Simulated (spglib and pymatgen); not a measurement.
Space group Fm-3m (No. 225); a = 8.2883 Å, b = 8.2883 Å, c = 8.2883 Å, α = 90.00°, β = 90.00°, γ = 90.00°

```json
[
 {"atom": "Ba", "site": "8c", "symmetry": "-43m", "x": "0.2500", "y": "0.2500", "z": "0.2500"},
 {"atom": "Sc", "site": "4b", "symmetry": "m-3m", "x": "0.5000", "y": "0.5000", "z": "0.5000"},
 {"atom": "Nb", "site": "4a", "symmetry": "m-3m", "x": "0.0000", "y": "0.0000", "z": "0.0000"},
 {"atom": "O", "site": "24e", "symmetry": "4m.m", "x": "0.0000", "y": "0.0000", "z": "0.2438"}
]
```

Question: Which lines does a powder of this crystal give with neutron radiation (λ = 1.5401 Å)?

Answer: Simulated powder pattern, neutron, λ = 1.5401 Å (kinematic, ideal powder, no thermal factors, coherent scattering alone; the 30 strongest lines at most, above 1 %, up to 2θ = 90°):

| 2θ (°) | I/Imax (%) | hkl |
|---|---|---|
| 18.52 | 2.3 | (111) |
| 21.42 | 37 | (200) |
| 30.47 | 28 | (220) |
| 35.89 | 4.1 | (311) |
| 37.55 | 25 | (222) |
| 43.63 | 92 | (400) |
| 47.78 | 4.3 | (331) |
| 49.10 | 31 | (420) |
| 54.15 | 20 | (422) |
| 57.73 | 1.9 | (333)+(511) |
| 63.41 | 100 | (440) |
| 66.69 | 1.4 | (531) |
| 67.76 | 24 | (442)+(600) |
| 71.97 | 14 | (620) |
| 75.07 | 1.3 | (533) |
| 76.09 | 24 | (622) |
| 80.13 | 49 | (444) |
| 83.13 | 1.9 | (711)+(551) |
| 84.13 | 15 | (640) |
| 88.10 | 22 | (642) |

The structure is the DFT-relaxed one (GGA, GGA+U or r2SCAN) of Materials Project entry mp-1206644. By spglib and pymatgen, symprec 0.01 Å.
